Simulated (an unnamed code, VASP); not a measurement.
## SnTeSe (1T SnSeTe monolayer): VASP beside the unnamed code

One calculation is typed for both programs; each brings its own data sets and cutoff. How far apart do they land? The structure shown is the end of the unnamed-code relaxation below.

Method: plane waves, with VASP 6.6.1 beside it; single point at PBE, in the unnamed code.

## Step 1: The starting structure

The cell holds 3 atoms: 1 Sn, 1 Se and 1 Te. Its edges and angles: a = 3.968 Å, b = 3.968 Å, c = 16.080 Å, α = 90.0°, β = 90.0°, γ = 120.0°. As first built, before any earlier steps moved the atoms: own sheet built from covalent radii; start for a relaxation. Vacuum lies along c.

## Step 2: unnamed code: relaxation, PBE

The unnamed code runs on its default PAW (the set named soft_2) files.

This run makes the geometry at which the two programs are then compared.

The input, input.yaml:

```yaml
crystal:
  lattice:
    - [3.9811191736, 0.0, 0.0]
    - [-1.9905595868, 3.4477503398, 0.0]
    - [0.0, 0.0, 16.08]
  atoms:
    - { symbol: Sn, position: [0.0, 0.0, 0.5067598612] }
    - { symbol: Se, position: [0.3333333333, 0.6666666667, 0.6037669726] }
    - { symbol: Te, position: [0.6666666667, 0.3333333333, 0.3894731562] }
kpoints:
  mp_grid: { grid: [7, 7, 1] }
scf:
  occupations: { method: fermi_dirac, width: 0.05 }
  max_iter: 100
hamiltonian:
  xc: pbe
relax:
  adjacent_minimum: "off"
  f_tol: 0.01
  max_steps: 60
  cell: { fix: [c, alpha, beta] }
```

Command:

```bash
$ dft run input.yaml --threads 4 --pin off --max-ram 10240MiB --backend cpu --events-out ev --progress --plain --runs-dir out
```

Numbers of over 12 decimals in the logs are rounded to 6 here.

Log:

```text
Engine: dft, x86_64-unknown-linux-gnu
Pseudopotentials: kind: paw
Pseudopotential: Sn, paw, valence charge 14, recommended cutoff 420 eV (normal), Sn.paw
Pseudopotential: Se, paw, valence charge 16, recommended cutoff 420 eV (normal), Se.paw
Pseudopotential: Te, paw, valence charge 16, recommended cutoff 420 eV (normal), Te.paw
Functional definition: PBE
  parameter kappa = 0.804
  parameter beta = 0.066725
  exchange = pbe_x(kappa = kappa, mu = beta*pi^2/3)
  correlation = pbe_c(beta = beta)
Crystal: 3 atoms, lattice volume = 220.713 Å³
Basis set: ecut = 420 eV, 4325 PW (Γ), exchange–correlation on 54×54×216 points (8 copies of the dense FFT grid, shifted against one another)
Bands: 28, of which v1, the nominal top of the filled ones, is band 23 counted from 1 (22 counted from 0)
Symmetry: 6 space group operations
Space group: P3m1 (ITA 156), of the structure as read, at distance tolerance 6.0e-5 Å
k-points: 8 of 49 (time reversal used)
Non-local potential: Sn, projectors of the file, l = 0: 2, l = 1: 2, l = 2: 2, l = 3: 2
Non-local potential: Se, projectors of the file, l = 0: 2, l = 1: 2, l = 2: 3, l = 3: 1
Non-local potential: Te, projectors of the file, l = 0: 2, l = 1: 2, l = 2: 2, l = 3: 2
PAW form: soft (Blöchl's): semilocal exchange-correlation on the pseudo side does not see the compensation charge
PAW one-centre angular grid: Sn, 590 points (default); XC on 64 Gauss nodes
PAW one-centre angular grid: Se, 590 points (default); XC on 64 Gauss nodes
PAW one-centre angular grid: Te, 590 points (default); XC on 64 Gauss nodes
Initial density: superposition of atomic densities (neutral atoms: chi_scale 0, normalization atom), corrected by the library's trained network
Initial wavefunctions: pseudopotential atomic-orbital guess
Functional: x = pbe(κ = 0.804, μ = 0.219515), c = pbe(β = 0.066725)
SCF iter   1: F=—  HF=-18473.779557 eV  |F-HF|=—  |Δ(HF+E_count)|=         —  Δρ=1.37e-3  dr2=1.38e-2  ethr=1.77e-3  ⟨swp⟩=8.0  Hψ=1107  notcnv=0
preconditioner: auto → LDOS  [insulator: Δε(μ)=0.140 eV  Ē_g=8.804 eV  σ=0.050 eV  W_gap=0.50  n_scr=40 (ndim 8)  ℏωp=10.0 eV  f_vac=0.577  D(μ)=2.29/eV (n_scr^D=6)  ε∞_Penn≈2.3  β→1.0]
SCF iter   2: F=—  HF=-18473.780211 eV  |F-HF|=—  |Δ(HF+E_count)|=   6.54e-4  Δρ=9.14e-4  dr2=4.49e-3  ethr=2.99e-5  ⟨swp⟩=3.0  Hψ=506  notcnv=0
SCF iter   3: F=—  HF=-18473.779068 eV  |F-HF|=—  |Δ(HF+E_count)|=   1.14e-3  Δρ=2.61e-4  dr2=2.60e-4  ethr=9.77e-6  ⟨swp⟩=2.5  Hψ=389  notcnv=0
SCF iter   4: F=—  HF=-18473.779047 eV  |F-HF|=—  |Δ(HF+E_count)|=   2.13e-5  Δρ=7.17e-5  dr2=2.10e-5  ethr=5.65e-7  ⟨swp⟩=2.0  Hψ=363  notcnv=0
SCF iter   5: F=—  HF=-18473.779078 eV  |F-HF|=—  |Δ(HF+E_count)|=   3.13e-5  Δρ=2.42e-5  dr2=2.56e-6  ethr=4.56e-8  ⟨swp⟩=2.0  Hψ=352  notcnv=0
SCF iter   6: F=—  HF=-18473.779078 eV  |F-HF|=—  |Δ(HF+E_count)|=   2.09e-7  Δρ=9.04e-6  dr2=2.71e-7  ethr=5.56e-9  ⟨swp⟩=2.0  Hψ=327  notcnv=0
SCF iter   7: F=-18473.779078 eV  HF=-18473.779078 eV  |F-HF|=8.35e-9  |Δ(HF+E_count)|=   7.44e-8  Δρ=3.52e-6  dr2=4.80e-8  ethr=2.17e-10  ⟨swp⟩=5.0  Hψ=865  notcnv=0
SCF 1 converged in 7 iterations: F = -18473.779078 eV  dr2 = 4.80e-8
  greatest PAW one-centre occupation: 1.000 electrons in one spin orbital (limit 2), on the Se atom at site 1 (counted from 0), in its partial waves of l = 2
relax step   1: F+E_penalty+E_count = -18473.77907814 eV  Δ(F+E_penalty+E_count) = +0.000e0 eV  max|allowed force component| = 2.109e-2 eV/Å  Δτ_max = 0.0000 Å  P = -0.107 GPa  Ω = 220.713 Å³  fix = [c, alpha, beta]  reactions: c -0.050 GPa  (7 SCF iters, dr2 threshold 1.00e-7 eV, accepted)
[...]
relax step   2: F+E_penalty+E_count = -18473.77972227 eV  Δ(F+E_penalty+E_count) = -6.441e-4 eV  max|allowed force component| = 1.534e-2 eV/Å  Δτ_max = 0.0009 Å  P = +0.011 GPa  Ω = 219.361 Å³  energy of the carried Pulay correction = +1.035e-4 eV  fix = [c, alpha, beta]  reactions: c +0.022 GPa  (5 SCF iters, dr2 threshold 4.57e-8 eV, accepted)
[...]
relax step   3: F+E_penalty+E_count = -18473.77976178 eV  Δ(F+E_penalty+E_count) = -3.950e-5 eV  max|allowed force component| = 1.103e-2 eV/Å  Δτ_max = 0.0030 Å  P = -0.003 GPa  Ω = 219.214 Å³  energy of the carried Pulay correction = +1.148e-4 eV  fix = [c, alpha, beta]  reactions: c -0.007 GPa  (5 SCF iters, dr2 threshold 1.47e-8 eV, accepted)
[...]
relax step   4: F+E_penalty+E_count = -18473.77975854 eV  Δ(F+E_penalty+E_count) = +3.239e-6 eV  max|allowed force component| = 1.456e-2 eV/Å  Δτ_max = 0.0018 Å  P = +0.003 GPa  Ω = 219.193 Å³  energy of the carried Pulay correction = +1.164e-4 eV  fix = [c, alpha, beta]  (5 SCF iters, dr2 threshold 7.60e-9 eV, rejected (line search))
[...]
relax step   5: F+E_penalty+E_count = -18473.77976932 eV  Δ(F+E_penalty+E_count) = -7.539e-6 eV  max|allowed force component| = 2.641e-5 eV/Å  Δτ_max = 0.0008 Å  P = -0.000 GPa  Ω = 219.205 Å³  energy of the carried Pulay correction = +1.155e-4 eV  fix = [c, alpha, beta]  reactions: c -0.001 GPa  (7 SCF iters, accepted)
[...]
relax step   6: F+E_penalty+E_count = -18473.77965691 eV  Δ(F+E_penalty+E_count) = +1.124e-4 eV  max|allowed force component| = 4.957e-5 eV/Å  Δτ_max = 0.0000 Å  P = -0.000 GPa  Ω = 219.205 Å³  fix = [c, alpha, beta]  reactions: c -0.000 GPa  stress off target by 3.95e-5 GPa on what of the cell is left free  SCF on the basis re-selected at this cell (its energy is not comparable with the rows above)  (6 SCF iters)
basis re-selected at this cell: Δ(F+E_penalty+E_count) = +1.124e-4 eV, ΔP = +0.000 GPa vs the last step (what re-selecting the basis moved, of the pressure what is left beyond the Pulay correction that the steps carried, after the strain that the cell walked since its last selection, with what the two solves' SCF thresholds leave and, on support functions, any second-order correction that the steps lacked; it is no m [...]
SCF converged after 6 iterations
Free energy (F): -18473.779657 eV
Harris-Foulkes:  -18473.779657 eV  (|F-HF|=0.00e0)
Internal energy: -18473.764409 eV  (E = F + TS)
E sigma→0 (E₀):  -18473.772033 eV
Entropy (-TS):   -0.015248 eV (-5.083 meV/atom)
Fermi energy:    0.281936 eV
--- Per-component energies (eV) ---
  E_band       = -1122.731845
  E_kinetic    = 484.243922
  E_local      = -21587.767666  (includes V_loc(G=0)·N_el)
  E_nonlocal   = -937.204948
  E_hartree    = 10867.641818
  E_xc         = -609.007818
  E_vxc        = -295.832792  (∫ρ·V_xc dr)
  E_paw        = -10713.219857  (= ΣΔE_a)
  E_vpaw       = -521.453209  (= ΣTr[D̂ρ^β])
  E_aug_tail   = -0.000810  (compensation charges beyond the density's cutoff)
  E_ewald      = 4021.550951
  E_smearing   = -0.015248  (= −TS)
  E_closure    = -0.000000  (closes the sum)
  Σ components = -18473.779657   (vs F -18473.779657, Δ=0.00e0)
--- Forces (eV/Å), atoms counted from 1 ---
  atom   1  Sn    -0.00000000    -0.00000000     0.00002090
  atom   2  Se    -0.00000000    -0.00000000     0.00002862
  atom   3  Te     0.00000000    -0.00000000    -0.00004959
  max |Σ_I F_I| component: 6.26e-8 eV/Å
--- Stress (GPa, compression-positive) ---
       -0.000040       0.000000      -0.000000
        0.000000      -0.000040      -0.000000
       -0.000000      -0.000000      -0.000461
  P = ⅓ Tr σ = -0.0002 GPa (-0.002 kbar)
--- Relaxed structure (5 steps of the walk, 4 accepted, 1 SCFs on fresh bases) ---
  F+E_penalty+E_count = -18473.77965691 eV   max|allowed force component| = 4.957e-5 eV/Å   (the final SCF, on the basis selected at the relaxed cell)
  cell:  # Å, volume = 219.2053 Å³
    - [3.967502, -1.0078808274939571e-18, 0]
    - [-1.983751, 3.435957, 0]
    - [0, 0, 16.08]
  atoms:
    - { symbol: Sn, position: [0, 0, 0.506850] }
    - { symbol: Se, position: [0.333333, 0.666667, 0.603918] }
    - { symbol: Te, position: [0.666667, 0.333333, 0.389232] }
```

Run time: 4.1 s. Hardware: 4 threads of Intel Xeon 6975P-C (Granite Rapids), shared host; peak memory 0.6 GiB.

## Step 3: VASP: single point, PBE

The same cell, functional, mesh and smearing now go to VASP, with its own data sets and cutoff.

Lines of VASP's logs that name or quote its potential files are left out.

The input, INCAR:

```
SYSTEM = SnTeSe
PREC = Accurate
ENCUT = 400
EDIFF = 1E-06
NELM = 100
ISMEAR = -1
SIGMA = 0.05
LREAL = .FALSE.
ALGO = Normal
GGA = PE
NBANDS = 19
LORBIT = 11
LWAVE = .FALSE.
LCHARG = .FALSE.
KPAR = 2
ISIF = 2
```

The input, POSCAR:

```
SnTeSe
1.0
    3.9675018984      0.0000000000      0.0000000000
   -1.9837509492      3.4359574336      0.0000000000
    0.0000000000      0.0000000000     16.0800000000
Sn Se Te
1 1 1
Direct
    0.0000000000      0.0000000000      0.5068501737
    0.3333333333      0.6666666667      0.6039182812
    0.6666666667      0.3333333333      0.3892315351
```

The input, KPOINTS:

```
Automatic mesh
0
Gamma
7 7 1
0 0 0
```

PAW data sets: Sn_d, Se and Te (PBE family, release 64).

Command:

```bash
$ mpirun -np 2 vasp_std
```

Log:

```text
[banner, memory and clock lines left out]
running    2 mpi-ranks, on    1 nodes
 distrk:  each k-point on    1 cores,    2 groups
 distr:  one band on    1 cores,    1 groups

 POSCAR found type information on POSCAR SnSeTe
 POSCAR found :  3 types and       3 ions
 LDA part: xc-table for (Slater+PW92), standard interpolation
 POSCAR, INCAR and KPOINTS ok, starting setup
 FFT: planning ... GRIDC
 FFT: planning ... GRID_SOFT
 FFT: planning ... GRID
 WAVECAR not read
 entering main loop
       N       E                     dE             d eps       ncg     rms          rms(c)
DAV:   1     0.162917410907E+03    0.16292E+03   -0.10142E+04   336   0.956E+02
DAV:   2     0.452211196712E+01   -0.15840E+03   -0.15566E+03   396   0.232E+02
DAV:   3    -0.106829592012E+02   -0.15205E+02   -0.15145E+02   386   0.883E+01
DAV:   4    -0.111752337445E+02   -0.49227E+00   -0.49176E+00   391   0.180E+01
DAV:   5    -0.111909981639E+02   -0.15764E-01   -0.15764E-01   465   0.276E+00    0.567E+00
DAV:   6    -0.110262169302E+02    0.16478E+00   -0.53637E-01   394   0.584E+00    0.347E+00
DAV:   7    -0.110211455814E+02    0.50713E-02   -0.22932E-01   346   0.292E+00    0.825E-01
DAV:   8    -0.110166080230E+02    0.45376E-02   -0.40099E-02   380   0.123E+00    0.270E-01
DAV:   9    -0.110160849499E+02    0.52307E-03   -0.32681E-03   363   0.454E-01    0.185E-01
DAV:  10    -0.110160365003E+02    0.48450E-04   -0.85288E-04   353   0.154E-01    0.712E-02
DAV:  11    -0.110160186497E+02    0.17851E-04   -0.22941E-04   395   0.789E-02    0.283E-02
DAV:  12    -0.110160243982E+02   -0.57485E-05   -0.52718E-05   322   0.406E-02    0.976E-03
DAV:  13    -0.110160439891E+02   -0.19591E-04   -0.16485E-05   310   0.168E-02    0.974E-03
DAV:  14    -0.110160869042E+02   -0.42915E-04   -0.20421E-05   318   0.156E-02    0.569E-03
DAV:  15    -0.110161111497E+02   -0.24245E-04   -0.14740E-06   340   0.700E-03    0.391E-03
DAV:  16    -0.110161485432E+02   -0.37393E-04   -0.29587E-06   320   0.728E-03    0.293E-03
DAV:  17    -0.110161615712E+02   -0.13028E-04   -0.17105E-07   329   0.257E-03    0.686E-04
DAV:  18    -0.110161745778E+02   -0.13007E-04   -0.33272E-07   269   0.211E-03    0.123E-03
DAV:  19    -0.110161768660E+02   -0.22882E-05   -0.52207E-08   313   0.128E-03    0.459E-04
DAV:  20    -0.110161773967E+02   -0.53065E-06   -0.19760E-08   267   0.783E-04
   1 F= -.11016177E+02 E0= -.11008589E+02  d E =-.151772E-01
```

From OUTCAR (step 3):

```text
ion  position               nearest neighbor table
   1  0.000  0.000  0.507-   2 2.77   2 2.77   2 2.77   3 2.97   3 2.97   3 2.97
   2  0.333  0.667  0.604-   1 2.77   1 2.77   1 2.77
   3  0.667  0.333  0.389-   1 2.97   1 2.97   1 2.97

  LATTYP: Found a hexagonal cell.
 ALAT       =     3.9675018984
 C/A-ratio  =     4.0529281174

 Subroutine GETGRP returns: Found  6 space group operations
 (whereof  6 operations were pure point group operations)

The static configuration has the point symmetry C_3v.

 Found      8 irreducible k-points:

   k-points           NKPTS =      8   k-points in BZ     NKDIM =      8   number of bands    NBANDS=     19

   dimension x,y,z NGX =    28 NGY =   28 NGZ =  108
   dimension x,y,z NGXF=    56 NGYF=   56 NGZF=  216

   ENCUT  =  400.0 eV  29.40 Ry    5.42 a.u.   6.47  6.47 26.22*2*pi/ulx,y,z

   NELECT =      26.0000    total number of electrons

 k-points in reciprocal lattice and weights: Automatic mesh
   0.00000000  0.00000000  0.00000000       0.020
   0.14285714  0.00000000  0.00000000       0.122
   0.28571429  0.00000000  0.00000000       0.122
   0.42857143  0.00000000  0.00000000       0.122
   0.14285714  0.14285714  0.00000000       0.122
   0.28571429  0.14285714  0.00000000       0.245
   0.42857143  0.14285714  0.00000000       0.122
   0.28571429  0.28571429  0.00000000       0.122

 average (electrostatic) potential at core
       1-108.2542       2 -59.1419       3 -95.0877

 E-fermi :  -1.0235

 k-point     1 :       0.0000    0.0000    0.0000
  band No.  band energies     occupation
    ...
      7     -12.5484      2.00000
      8      -7.1631      2.00000
      9      -2.7911      2.00000
     10      -2.1914      2.00000
     11      -2.1914      2.00000
     12      -0.8731      0.09407
     13      -0.8731      0.09407
     14      -0.3680      0.00000
     15       1.7619      0.00000
     16       2.5875      0.00000
    ...

 k-point     2 :       0.1429    0.0000    0.0000
  band No.  band energies     occupation
    ...
      9      -3.3455      2.00000
     10      -2.7091      2.00000
     11      -2.5300      2.00000
     12      -2.0767      2.00000
     13      -1.0231      0.99601
     14       0.2822      0.00000
     15       1.9761      0.00000
     16       2.9660      0.00000
     17       3.0066      0.00000
     18       4.0020      0.00000
    ...

 k-point     3 :       0.2857    0.0000    0.0000
  band No.  band energies     occupation
    ...
      9      -4.7075      2.00000
     10      -3.5175      2.00000
     11      -3.1201      2.00000
     12      -2.3629      2.00000
     13      -1.3454      1.99681
     14      -0.3679      0.00000
     15       2.2312      0.00000
     16       3.3739      0.00000
     17       3.4426      0.00000
     18       4.1309      0.00000
    ...

  Total       -0.0029625     -0.0029625      0.0203062     -0.0000000      0.0000000     -0.0000000
  in kB       -0.0216527     -0.0216527      0.1484188     -0.0000000      0.0000000     -0.0000000
  external PRESSURE =       0.0350378 kB  Pullay stress =       0.0000000 kB

  energy-cutoff  :      400.00
  volume of cell :      219.21
      direct lattice vectors                 reciprocal lattice vectors
     3.967501898  0.000000000  0.000000000     0.252047768  0.145519847  0.000000000
    -1.983750949  3.435957434  0.000000000     0.000000000  0.291039694  0.000000000
     0.000000000  0.000000000 16.080000000     0.000000000  0.000000000  0.062189055

 POSITION                                       TOTAL-FORCE (eV/Angst)
 -----------------------------------------------------------------------------------
      0.00000      0.00000      8.15015         0.000000     -0.000000     -0.000776
     -0.00000      2.29064      9.71101         0.000000     -0.000000      0.014106
      1.98375      1.14532      6.25884        -0.000000      0.000000     -0.013330
 -----------------------------------------------------------------------------------
    total drift:                                0.000000      0.000000      0.000033

  FREE ENERGIE OF THE ION-ELECTRON SYSTEM (eV)
  ---------------------------------------------------
  free  energy   TOTEN  =       -11.0161773967 eV

  energy  without entropy=      -11.0010001837  energy(sigma->0) =      -11.00858879

 total charge
# of ion       s       p       d       tot
------------------------------------------
    1        1.126   0.950  10.055  12.131
    2        1.484   2.273   0.022   3.779
    3        1.401   1.927   0.025   3.353
--------------------------------------------------
tot          4.011   5.149  10.102  19.262

[... 3 further parts left out ...]
```

## Step 4: Comparison

Known differences besides the PAW data sets themselves: the data sets hold 46 valence electrons in the unnamed code (default PAW (the set named soft_2) files) and 26 in VASP; the cutoff is 420 eV in the unnamed code and 400 eV in VASP; VASP leaves aspherical gradient terms in its spheres out (LASPH is not set), the unnamed code keeps them; the unnamed code's pressure holds a Pulay correction, VASP's none. Total energies have different zeros and are not compared.

Both answers:

```tsv
quantity	unnamed code	VASP	difference
pressure (GPa)	0.00	0.00	0.00
```

At this near-relaxed geometry the largest component of a force difference is 14 meV/Å.

## Step 5: Results

* difference in pressure (single point, PBE): -0.0037 GPa
* r.m.s. force difference (single point, PBE): 6.5 meV/Å

What this shows: The r.m.s. force difference is 6.5 meV/Å (single point, PBE), within the 12 meV/Å picked in this series as the mark of a large difference. Differences of this kind measure data sets and numerical settings, not the functional's error against experiment.

[Lines on the potential files, build, host, timing and source positions are cut from VASP's logs without a mark.]

[Logs are printed without paths, hosts, clocks, repeated set-up lines and the standing remarks that a program may print on its own settings, such as how far it seeks lower states.]

[Hosts, paths, dates, database ids (printed as entryN), source tags and the programs' standing remarks are cut or masked in the printed files.]
